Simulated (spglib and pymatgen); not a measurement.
Mg(Co3P2)2 in P-6m2

Space group P-6m2 (No. 187); a = b = 6.5042 Å, c = 3.3504 Å, α = β = 90.00°, γ = 120.00°

```csv
atom,site,symmetry,x,y,z
Mg,1a,-6m2,0.0000,0.0000,0.0000
Co,3k,mm2,0.1995,0.3989,0.5000
Co,3j,mm2,0.5354,0.0707,0.0000
P,3k,mm2,0.3706,0.1853,0.5000
P,1c,-6m2,0.3333,0.6667,0.0000
```

Question: Decompose the zone-centre vibrations into irreducible representations and say which are IR or Raman active.

Answer: Point group -6m2, 11 atoms in the primitive cell, 33 modes. Γ = 3A1' + 3A2' + 8E' + 5A2'' + 3E''. Acoustic: E' + A2''. IR active: 7E' + 4A2''. Raman active: 3A1' + 7E' + 3E''. Silent: 3A2'. (Labels as in phonopy's character tables, standard setting.)

Coordinates from mp-10924 of the Materials Project (computed, not measured). Analysis: spglib and pymatgen, 0.01 Å.
